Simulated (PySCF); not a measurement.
Gas-phase reaction: 2 InBr3 + 3 F2 ⇌ 2 InF3 + 3 Br2

Method: PySCF energies plus ideal-gas RRHO corrections (1 bar). † marks an energy on the PBE0/def2-TZVP geometry and frequencies. MP2 freezes the core. All species are closed-shell singlets. B3LYP is the form with VWN-RPA correlation. In: scalar-relativistic def2 core potential, no spin-orbit coupling. Br: all electrons, no relativistic terms. MP2 isn't extrapolated to the basis-set limit.

M06-2X/def2-TZVP† gives ΔH°(298 K) = -853 kJ.

**Question.** What do B3LYP/def2-TZVP†, MP2/def2-TZVPP†, HF/def2-TZVP† give?

**Answer.** B3LYP/def2-TZVP†: -853 kJ; MP2/def2-TZVPP†: -858 kJ; HF/def2-TZVP†: -882 kJ. For scale, ΔH°(298 K) is -853 kJ at this level, -831 kJ at ωB97M-V/def2-TZVP†, and runs from -882 to -709 kJ over the 18 levels computed.
